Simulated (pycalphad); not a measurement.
All values are pycalphad results on the COST 507 light-alloy database (1999) (1 atm), not direct measurements. These are 1990s assessments: newer ones move some temperatures and phases. Not assessed as a whole: an extrapolation from subsystems, which can miss ternary compounds. Phase fractions are per mole of atoms.

Q: Give the equilibrium state of Al-6.72Cu-5.75Fe (at.%) at 657 °C.

A: liquid, fraction 0.768, with 8.7 Cu, 0.32 Fe at.%; AL13FE4, fraction 0.232, with no Cu, 23.7 Fe at.%.

Q: Give the equilibrium state of Al-6.72Cu-5.75Fe (at.%) at 337 °C.

A: fcc, fraction 0.558, with 0.32 Cu, <0.01 Fe at.%; AL13FE4, fraction 0.244, with no Cu, 23.6 Fe at.%; ALCU_THETA, fraction 0.198, with 33.0 Cu, no Fe at.%.

Database names, with the compositions (at.%) that they take in these runs: AL13FE4: Al 76 Fe 24; ALCU_THETA: Al 67 Cu 32. An entry "none" or "no" means that the model of the phase leaves that element out.
